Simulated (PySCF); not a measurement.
Gas-phase reaction: B2H6 + 3 C4H10 (n-butane) → 2 B(CH3)3 + 3 C2H6

Energies from PySCF, thermal terms from the rigid-rotor harmonic-oscillator model, ideal gas at 1 bar. S°(298 K) at PBE0/def2-TZVP differs from the NASA 1993 table for C4H10 (n-butane) (-9 J/mol/K); whether the harmonic model or the table's entry is off was not settled. † marks an energy on the PBE0/def2-TZVP geometry and frequencies; other levels use their own. MP2 freezes the core. 6-31G* has spherical d functions here. All species are closed-shell singlets. B3LYP is the form with VWN-RPA correlation. Methyl groups turn as free rotors in B(CH3)3. MP2 isn't extrapolated to the basis-set limit; its ΔH°(298 K) is -122.6 kJ in def2-SVP and -135.0 kJ in def2-TZVPP. The harmonic model lacks anharmonicity and excited electronic states, which grow with temperature; levels with a mode under 35 cm⁻¹ are left out. Internal rotation in C4H10 (n-butane), C2H6 is treated as a harmonic vibration of one conformer, which makes the entropy rough.

ΔH° and ΔS° at 298 K: B3LYP/6-31G* -144 kJ, 185 J/K; B3LYP/def2-TZVP† -179 kJ, 184 J/K; BLYP/def2-TZVP† -190 kJ, 184 J/K; HF/def2-TZVP† -203 kJ, 184 J/K; MP2/def2-SVP† -123 kJ, 184 J/K; MP2/def2-TZVPP† -135 kJ, 184 J/K.

Problem. With the heat capacities included, give log10 K (1 bar) at 500, 800, 1400, 2000, 2500 K from B3LYP/6-31G*, B3LYP/def2-TZVP†, BLYP/def2-TZVP†, HF/def2-TZVP†, MP2/def2-SVP†, MP2/def2-TZVPP†.

Solution. 
```json
[
 {"T (K)": "500", "B3LYP/6-31G*": "24.7", "B3LYP/def2-TZVP†": "28.4", "BLYP/def2-TZVP†": "29.5", "HF/def2-TZVP†": "30.9", "MP2/def2-SVP†": "22.5", "MP2/def2-TZVPP†": "23.8"},
 {"T (K)": "800", "B3LYP/6-31G*": "19.0", "B3LYP/def2-TZVP†": "21.2", "BLYP/def2-TZVP†": "21.9", "HF/def2-TZVP†": "22.8", "MP2/def2-SVP†": "17.5", "MP2/def2-TZVPP†": "18.4"},
 {"T (K)": "1400", "B3LYP/6-31G*": "14.5", "B3LYP/def2-TZVP†": "15.8", "BLYP/def2-TZVP†": "16.2", "HF/def2-TZVP†": "16.7", "MP2/def2-SVP†": "13.7", "MP2/def2-TZVPP†": "14.1"},
 {"T (K)": "2000", "B3LYP/6-31G*": "12.4", "B3LYP/def2-TZVP†": "13.3", "BLYP/def2-TZVP†": "13.6", "HF/def2-TZVP†": "13.9", "MP2/def2-SVP†": "11.8", "MP2/def2-TZVPP†": "12.2"},
 {"T (K)": "2500", "B3LYP/6-31G*": "11.3", "B3LYP/def2-TZVP†": "12.0", "BLYP/def2-TZVP†": "12.3", "HF/def2-TZVP†": "12.5", "MP2/def2-SVP†": "10.8", "MP2/def2-TZVPP†": "11.1"}
]
```
